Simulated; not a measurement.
A thermal frame of CsPbCl3 (cubic perovskite; a high-temperature form), cell Cs8Pb8Cl24, begun in the crystal structure [in the run: the framework stayed ordered while some atoms moved; mean temperature 669 K (target 670 K); density 3.56 g/cm³, volume +18 % from the start crystal's], from MD with PBE at 670 K. The numbers are results of PBE (plane waves, PAW), not measurements.

```json
{
  "plane_wave_cutoff": "420 eV",
  "k-points": "Γ only",
  "Fermi-Dirac width": "0.058 eV",
  "spin": "not polarised; no spin-orbit coupling"
}
```

A check of the k-sampling: on the last frame of the same run a denser mesh moved the PBE forces by 0.065 eV/Å rms, the static pressure by -0.27 GPa and the free energy by -27 meV/atom.

```xyz
40
Lattice="11.8591 0.0000 0.0000 0.0000 11.8591 0.0000 0.0000 0.0000 11.8591" Properties=species:S:1:pos:R:3:forces:R:3 pbc="T T T"
Cl    2.3294    0.5640    2.7854  -0.028  -0.027  -0.135
Cl   -0.6110    3.4102    3.1040   0.212  -0.076   0.154
Cl    2.2700    2.8908   -0.4204  -0.060   0.043  -0.228
Cs    0.0274   -0.1676   -0.0850   0.018   0.126  -0.061
Pb    3.0427    3.1225    3.1141  -0.789  -0.287   0.016
Cl    3.6731   -0.0387    9.5713  -0.068   0.973  -0.173
Cl   -0.4773    3.3412    8.8336   0.243  -0.069  -0.083
Cl    2.4634    2.7330    5.8209   0.148   0.170  -0.028
Cs   -0.4475   -0.1752    5.6044   0.189   0.447   0.080
Pb    3.1632    2.5776    8.8531   0.191  -0.127   0.714
Cl    2.5358    6.2851    2.0681  -0.282  -0.054   0.178
Cl   -0.9676    8.8502    4.3753   0.171  -0.426  -0.494
Cl    2.6573    9.3810    0.0599  -0.095   0.102  -0.354
Cs   -0.8437    5.2544    0.2266   0.577   0.090   0.268
Pb    2.7312    8.9695    2.5711  -0.149  -0.226   0.786
Cl    4.2134    6.6399    8.3971   0.130  -0.978  -0.213
Cl   -0.0546    8.1478    9.2724   2.005  -0.449  -0.128
Cl    3.7595    9.9130    6.0121   0.103  -0.104   0.321
Cs   -0.8005    5.8481    6.3411   0.135   0.079  -0.117
Pb    3.4987    9.0880    8.6898  -0.440   0.371  -0.198
Cl    7.9855    0.6069    4.1021   0.233  -0.240  -0.013
Cl    5.5243    2.8505    2.2659   0.198   0.280   0.074
Cl    9.1839    2.1698    0.1245  -0.084   0.038  -0.602
Cs    5.8942    0.1802    0.4382  -0.013  -0.252  -0.107
Pb    8.5908    3.0180    3.0448  -0.128  -0.051   0.001
Cl    9.8154   -0.6965    8.7251   0.357   1.071  -0.083
Cl    5.7014    3.3504    9.6322  -0.169  -0.135  -0.123
Cl    8.4599    3.8838    5.6091  -0.087   0.027   0.524
Cs    6.8096   -0.5296    7.2189  -0.342   0.069  -0.162
Pb    8.8112    3.0890    9.2125  -0.212   0.006   0.355
Cl    8.1413    6.2667    2.7465  -0.129  -1.887  -0.228
Cl    5.3342    8.5201    2.5741   0.187   0.217   0.166
Cl    9.0959    9.0439    0.4152   0.191   0.122   0.295
Cs    5.0999    6.4564   -0.0139   0.245  -0.304  -0.349
Pb    8.4457    8.6548    3.0122   0.258   2.070   0.234
Cl    8.8970    5.7130    9.7846  -0.482  -0.579  -0.227
Cl    5.8543    9.2834   10.0847   0.149   0.108  -0.230
Cl    8.4068    8.4532    6.7213  -0.297  -0.353  -0.700
Cs    5.5854    5.5668    5.4966   0.001   0.250   0.062
Pb    9.4126    8.6155    9.1556  -2.085  -0.034   0.809
```

The free energy on this k-sampling (the code's own zero, frozen cores included) is -166581.6 eV and the static pressure (no kinetic part) is 0.82 GPa. The rms force component is 0.484 eV/Å. The largest force is 2.24 eV/Å on atom 40. The Kohn-Sham gap at the supercell's Γ point is 2.72 eV.

Static stress tensor (GPa, compression positive):
```
 0.87  -0.18  -0.02
-0.18   1.21   0.24
-0.02   0.24   0.37
```
